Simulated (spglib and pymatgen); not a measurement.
A powder of Nd2SeOF2 is hexagonal.

Simulated powder pattern, Co Kα, λ = 1.79026 Å (kinematic, ideal powder, no thermal factors, no anomalous dispersion; the 18 strongest lines at most, above 1 %, up to 2θ = 90°):

```csv
2θ (°),I/Imax (%)
8.51,32
14.77,38
31.04,99
34.54,16
35.12,100
37.26,78
37.75,24
40.28,51
41.25,46
46.25,13
48.82,13
54.09,27
54.53,32
55.23,49
56.39,18
62.27,42
64.08,27
81.34,33
```

**Question.** Index the lines and give the lattice centring and cell parameters.

**Answer.** Centring P, a = 13.9258 Å, b = 13.9258 Å, c = 3.9081 Å, α = 90.00°, β = 90.00°, γ = 120.00°. Lines: 8.51° (1 0 -1 0), 14.77° (1 1 -2 0), 31.04° (1 3 -4 0)+(3 1 -4 0), 34.54° (4 0 -4 0), 35.12° (1 2 -3 1)+(2 1 -3 1), 37.26° (3 0 -3 1), 37.75° (3 2 -5 0)+(2 3 -5 0), 40.28° (2 2 -4 1), 41.25° (1 3 -4 1)+(3 1 -4 1), 46.25° (4 2 -6 0)+(2 4 -6 0), 48.82° (5 1 -6 0)+(1 5 -6 0), 54.09° (4 2 -6 1)+(2 4 -6 1), 54.53° (0002), 55.23° (5 2 -7 0)+(2 5 -7 0), 56.39° (5 1 -6 1)+(1 5 -6 1), 62.27° (2 5 -7 1)+(5 2 -7 1), 64.08° (1 3 -4 2)+(3 1 -4 2), 81.34° (5 2 -7 2)+(2 5 -7 2). The structure behind the pattern has space group P6₃/m (No. 176); the lines alone need not fix it.

Coordinates from mp-1194517 of the Materials Project (computed, not measured). By spglib and pymatgen, symprec 0.01 Å.
